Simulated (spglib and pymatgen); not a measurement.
Space group C2/m (No. 12); a = 10.591 Å, b = 6.128 Å, c = 6.179 Å, α = 90.00°, β = 125.23°, γ = 90.00°

```json
[
 {"atom": "Ba", "site": "4i", "symmetry": "m", "x": "0.2484", "y": "0.0000", "z": "0.7426"},
 {"atom": "Nd", "site": "2a", "symmetry": "2/m", "x": "0.0000", "y": "0.0000", "z": "0.0000"},
 {"atom": "Nb", "site": "2d", "symmetry": "2/m", "x": "0.0000", "y": "0.5000", "z": "0.5000"},
 {"atom": "O", "site": "8j", "symmetry": "1", "x": "0.0350", "y": "0.2664", "z": "0.3055"},
 {"atom": "O", "site": "4i", "symmetry": "m", "x": "0.2696", "y": "0.0000", "z": "0.2052"}
]
```

### Question
Decompose the zone-centre vibrations into irreducible representations and say which are IR or Raman active.

### Answer
Point group 2/m, 10 atoms in the primitive cell, 30 modes. Γ = 7Ag + 5Bg + 7Au + 11Bu. Acoustic: Au + 2Bu. IR active: 6Au + 9Bu. Raman active: 7Ag + 5Bg. Silent: none. (Labels as in phonopy's character tables, standard setting.)

### Question
State what symmetry allows for the dielectric, piezoelectric and elastic tensors.

### Answer
- Point group: 2/m
- Centre of inversion: yes
- Chiral (Sohncke) group: no
- Spontaneous polarisation: forbidden
- Dielectric tensor: 4 independent; non-zero ε11, ε22, ε33, ε13
- Piezoelectric tensor: all zero
- Elastic tensor: 13 independent; non-zero C11, C12, C13, C15, C22, C23, C25, C33, C35, C44, C46, C55, C66

(Cartesian frame: b along y, a along x; Voigt indices.)

Coordinates from mp-6167 of the Materials Project (computed, not measured). (spglib and pymatgen; tolerance 0.01 Å.)
